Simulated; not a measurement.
C$_{2}$H$_{6}$Al$_{2}$Br$_{4}$, singlet, geometry from GFN2-xTB (such geometries of metal compounds can be far from the true shape); B3LYP/STO-3G.

Input for the program:
Input for the program:
```yaml
crystal:
  periodic: [false, false, false]
  atoms:
    - {symbol: Al, position_ang: [1.27850792, -0.00224557, -0.01750719]}
    - {symbol: Al, position_ang: [-1.28033339, 0.00212614, 0.07109735]}
    - {symbol: C, position_ang: [-0.00008614, 1.78419474, -0.02789524]}
    - {symbol: H, position_ang: [0.87773782, 2.28582649, 0.42987077]}
    - {symbol: H, position_ang: [-0.84316632, 2.28607230, 0.49095091]}
    - {symbol: H, position_ang: [-0.03672415, 2.16024312, -1.06329595]}
    - {symbol: Br, position_ang: [2.47852280, -0.00103368, 1.88352487]}
    - {symbol: Br, position_ang: [2.24117416, -0.00206595, -2.04753026]}
    - {symbol: C, position_ang: [-0.00806827, -1.78449920, -0.02022255]}
    - {symbol: H, position_ang: [-0.88134148, -2.27802644, 0.45638156]}
    - {symbol: H, position_ang: [0.84042590, -2.28972051, 0.48478620]}
    - {symbol: H, position_ang: [0.00118816, -2.16567511, -1.05435175]}
    - {symbol: Br, position_ang: [-2.34405030, 0.00780940, 2.05132610]}
    - {symbol: Br, position_ang: [-2.37237413, -0.00457666, -1.89167234]}
basis:
  gaussian:
    orbitals: STO-3G
hamiltonian:
  xc: b3lyp
```

What the program printed (banner, timings and long lists left out):

```
Functional definition: B3LYP
1140 factors; integrals over basis functions are off by at most 7.0e-5 eV
mean field evaluation 1: about -292302.9458 eV, gradient 4.0e1 eV
mean field evaluation 2: about -292300.5826 eV, gradient 5.0e1 eV
mean field evaluation 4: about -292309.4872 eV, gradient 2.1e0 eV
mean field evaluation 8: about -292309.4486 eV, gradient 2.0e-2 eV
mean field -292309.44859932 eV, -10742.1741015644 hartree, gradient 5.2e-5 eV, S^2 0.000000; 0 other end points of the search recorded, 0 dependent functions left out
reference -292309.44884066 eV, -10742.1741104334 hartree; 92, 92 occupied and 14, 14 virtual orbitals, 1140 factors
Total energy: -292309.44884066 eV, -10742.1741104334 hartree
```
